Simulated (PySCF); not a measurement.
Gas-phase reaction: (CH3)2Si + C3H8 → CH3SiH3 + C4H8 (isobutene)

Computed with PySCF and rigid-rotor harmonic-oscillator thermochemistry at 1 bar. † marks an energy on the PBE0/def2-TZVP geometry and frequencies; other levels use their own. CCSD(T) freezes the core. All species are closed-shell singlets. B3LYP is the form with VWN-RPA correlation. (CH3)2Si: computed as isolated molecules; such fragments, hydroxides, amides, oligomers or adducts are transient or little studied in the gas. CCSD(T) isn't extrapolated to the basis-set limit.

CCSD(T)/def2-SVP† gives ΔH°(298 K) = -87 kJ.

Q: What do PBE/def2-SVP, B3LYP/def2-TZVP†, BLYP/def2-TZVP† give?

A: PBE/def2-SVP: -81 kJ; B3LYP/def2-TZVP†: -88 kJ; BLYP/def2-TZVP†: -87 kJ. For scale, ΔH°(298 K) is -87 kJ at this level, -78 kJ at ωB97M-V/def2-TZVP†, and runs from -121 to -75 kJ over the 19 levels computed.
